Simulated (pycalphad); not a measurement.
CALPHAD calculation (pycalphad, COST 507 light-alloy database (1999)), 1 atm. The database dates from 1999; later assessments differ in places, in temperatures and in the compounds included. Amounts are mole fractions of atoms. Kinetics are ignored, which matters at the lower temperatures.

Problem. Give the equilibrium state of Al-7.376Cu-0.1812Mg (wt.%) at 227 °C.

Solution. FCC_A1, fraction 0.904, with 0.17 Cu, 0.21 Mg wt.%; ALCU_THETA, fraction 0.096, with 54.0 Cu, no Mg wt.%.

Problem. Give the equilibrium state of Al-7.376Cu-0.1812Mg (wt.%) at 147 °C.

Solution. FCC_A1, fraction 0.901, with 0.04 Cu, 0.08 Mg wt.%; ALCU_THETA, fraction 0.094, with 54.1 Cu, no Mg wt.%; SPHASE, fraction 0.005, with 44.8 Cu, 17.1 Mg wt.%.

Database names, with the compositions (at.%) that they take in these runs: ALCU_THETA: Al 67 Cu 32; SPHASE: Al 50 Cu 25 Mg 25. FCC_A1 is fcc. An entry "none" or "no" means that the model of the phase leaves that element out.
